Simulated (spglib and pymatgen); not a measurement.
Space group Pmmn, origin choice 1 (No. 59); a = 3.246 Å, b = 9.037 Å, c = 5.661 Å, α = β = γ = 90.00°

| atom | site | symmetry | x | y | z |
|---|---|---|---|---|---|
| Sc | 4e | m.. | 0.0000 | 0.2491 | 0.7479 |
| Cr | 2b | mm2 | 0.0000 | 0.5000 | 0.0781 |
| Cr | 2a | mm2 | 0.0000 | 0.0000 | 0.4084 |
| C | 4e | m.. | 0.0000 | 0.4167 | 0.4149 |
| C | 4e | m.. | 0.0000 | 0.0855 | 0.0819 |

### Question
Generate every atomic position in the conventional cell.

### Answer
16 atoms, in fractional coordinates:

```tsv
atom	x	y	z
Sc	0.0000	0.2491	0.7479
Sc	0.0000	0.7509	0.7479
Sc	0.5000	0.2509	0.2521
Sc	0.5000	0.7491	0.2521
Cr	0.0000	0.5000	0.0781
Cr	0.5000	0.0000	0.9219
Cr	0.0000	0.0000	0.4084
Cr	0.5000	0.5000	0.5916
C	0.0000	0.4167	0.4149
C	0.0000	0.5833	0.4149
C	0.5000	0.0833	0.5851
C	0.5000	0.9167	0.5851
C	0.0000	0.0855	0.0819
C	0.0000	0.9145	0.0819
C	0.5000	0.4145	0.9181
C	0.5000	0.5855	0.9181
```

The structure is the DFT-relaxed one (GGA, GGA+U or r2SCAN) of Materials Project entry mp-1188534. (spglib and pymatgen; tolerance 0.01 Å.)
